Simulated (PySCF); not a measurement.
SMILES FC(F)(F)c1c(C(F)(F)F)cccc1 (C₈H₄F₆), singlet, GFN2-xTB optimised geometry.

```
18

F     -2.78    -1.60    -0.37
C     -1.51    -1.83     0.01
F     -1.05    -2.77    -0.82
F     -1.58    -2.37     1.24
C     -0.70    -0.56     0.00
C     -1.38     0.65     0.03
C     -0.69     1.85     0.03
C      0.69     1.85     0.02
C      1.38     0.65     0.00
C      0.70    -0.56     0.00
C      1.51    -1.83    -0.03
F      2.78    -1.61     0.34
F      1.05    -2.78     0.78
F      1.58    -2.35    -1.27
H     -2.46     0.65     0.03
H     -1.24     2.78     0.05
H      1.24     2.78     0.02
H      2.46     0.65    -0.01
```

Density from PySCF with PBE0/def2-SVP at that geometry.

Minimum of the electron density along straight lines between bonded atoms, close to the bond critical point (lines longer than 1.1 times the sum of covalent radii, or with two minima, are not listed):

| bond | length / Å | ρ at the minimum / e bohr⁻³ | ∇²ρ there / e bohr⁻⁵ | position (fraction from the first atom) |
|---|---|---|---|---|
| F1–C2 | 1.343 | 0.274 | -0.24 | 0.66 |
| C2–F3 | 1.336 | 0.280 | -0.22 | 0.34 |
| C2–F4 | 1.343 | 0.277 | -0.27 | 0.34 |
| C2–C5 | 1.511 | 0.266 | -0.68 | 0.53 |
| C5–C6 | 1.389 | 0.308 | -0.77 | 0.51 |
| C6–C7 | 1.384 | 0.313 | -0.81 | 0.50 |
| C7–C8 | 1.383 | 0.314 | -0.81 | 0.50 |
| C8–C9 | 1.384 | 0.313 | -0.81 | 0.50 |
| C5–C10 | 1.397 | 0.301 | -0.73 | 0.50 |
| C9–C10 | 1.389 | 0.308 | -0.77 | 0.49 |
| C10–C11 | 1.511 | 0.266 | -0.68 | 0.47 |
| C11–F12 | 1.343 | 0.274 | -0.24 | 0.34 |
| C11–F13 | 1.335 | 0.280 | -0.22 | 0.34 |
| C11–F14 | 1.343 | 0.277 | -0.27 | 0.34 |
| C6–H15 | 1.079 | 0.287 | -1.12 | 0.64 |
| C7–H16 | 1.079 | 0.286 | -1.11 | 0.64 |
| C8–H17 | 1.079 | 0.286 | -1.11 | 0.64 |
| C9–H18 | 1.079 | 0.287 | -1.12 | 0.64 |
